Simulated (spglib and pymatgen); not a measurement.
Yb5Ir3: one structure

A powder of Yb$_{5}$Ir$_{3}$ is hexagonal.

Simulated powder pattern, Ag Kα, λ = 0.560885 Å (kinematic, ideal powder, no thermal factors, no anomalous dispersion; the 18 strongest lines at most, above 1 %, up to 2θ = 30°):

```
2θ (°)  I/Imax (%)
------  ----------
4.47            19
10.79           24
11.84           23
13.01           96
13.29          100
13.43           71
17.04           31
18.94           22
20.12           30
20.30           14
20.98           12
21.67           14
22.97           13
23.29           12
24.42           17
24.99           15
25.58           24
25.65           12
```

Q: Index the lines and give the lattice centring and cell parameters.

A: Centring P, a = b = 8.3095 Å, c = 5.9661 Å, α = β = 90.00°, γ = 120.00°. Lines: 4.47° (1 0 -1 0), 10.79° (0002), 11.84° (2 1 -3 0), 13.01° (2 1 -3 1), 13.29° (1 1 -2 2), 13.43° (3 0 -3 0), 17.04° (3 1 -4 1), 18.94° (2 2 -4 2), 20.12° (2 1 -3 3), 20.30° (3 2 -5 1), 20.98° (4 0 -4 2), 21.67° (0004), 22.97° (3 1 -4 3), 23.29° (4 1 -5 2), 24.42° (4 2 -6 1), 24.99° (5 0 -5 2), 25.58° (3 0 -3 4), 25.65° (5 1 -6 1). The structure behind the pattern has space group P6₃/mcm (No. 193); the lines alone need not fix it.

Coordinates from mp-1189800 of the Materials Project (computed, not measured). (spglib and pymatgen; tolerance 0.01 Å.)
